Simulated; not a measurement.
# SiRu: one structure

Given:

```yaml
crystal:
  lattice:
    - [3.33289, 0.00000, 0.00000]
    - [-1.66645, 2.88637, 0.00000]
    - [0.00000, 0.00000, 5.96574]
  atoms:
    - { symbol: Ru, position: [0.00000, 0.00000, 0.00000] }
    - { symbol: Ru, position: [0.00000, 0.00000, 0.50000] }
    - { symbol: Si, position: [0.33333, 0.66667, 0.25000] }
    - { symbol: Si, position: [0.66667, 0.33333, 0.75000] }
```

Find the space group, the conventional cell and the occupied Wyckoff positions.

Hexagonal, point group 6/mmm, Pearson symbol hP4, NiAs type structure; the primitive cell holds 4 atoms. Sites, in one of the equivalent choices of origin:

Space group P6₃/mmc (No. 194); a = b = 3.333 Å, c = 5.966 Å, α = β = 90.00°, γ = 120.00°

```json
[
 {"atom": "Ru", "site": "2a", "symmetry": "-3m.", "x": "0.0000", "y": "0.0000", "z": "0.0000"},
 {"atom": "Si", "site": "2c", "symmetry": "-6m2", "x": "0.3333", "y": "0.6667", "z": "0.2500"}
]
```

The structure was relaxed: PBE, not spin-polarised, no dispersion term. The cell is a decorated prototype, which may or may not be a known phase. By spglib and pymatgen, symprec 0.01 Å.
